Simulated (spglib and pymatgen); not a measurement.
**TiRh$_{3}$ in Pm-3m**

Space group Pm-3m (No. 221); a = b = c = 3.8260 Å, α = β = γ = 90.00°

| atom | site | symmetry | x | y | z |
|---|---|---|---|---|---|
| Ti | 1a | m-3m | 0.0000 | 0.0000 | 0.0000 |
| Rh | 3c | 4/mm.m | 0.0000 | 0.5000 | 0.5000 |

All Ti atoms are moved by 0.15 Å along [010], the rest is kept.

Question: What space group results, and how do the sites split?

Answer: Tetragonal, point group 4mm (order 8, from 48), Pearson symbol tP4. (No energy is implied.) Sites in one of the equivalent settings:

Space group P4mm (No. 99); a = b = c = 3.826 Å, α = β = γ = 90.00°

| atom | site | symmetry | x | y | z |
|---|---|---|---|---|---|
| Ti | 1a | 4mm | 0.0000 | 0.0000 | 0.0392 |
| Rh | 2c | 2mm. | 0.0000 | 0.5000 | 0.5000 |
| Rh | 1b | 4mm | 0.5000 | 0.5000 | 0.0000 |

The structure is the DFT-relaxed one (GGA, GGA+U or r2SCAN) of Materials Project entry mp-1152. Analysis: spglib and pymatgen, 0.01 Å.
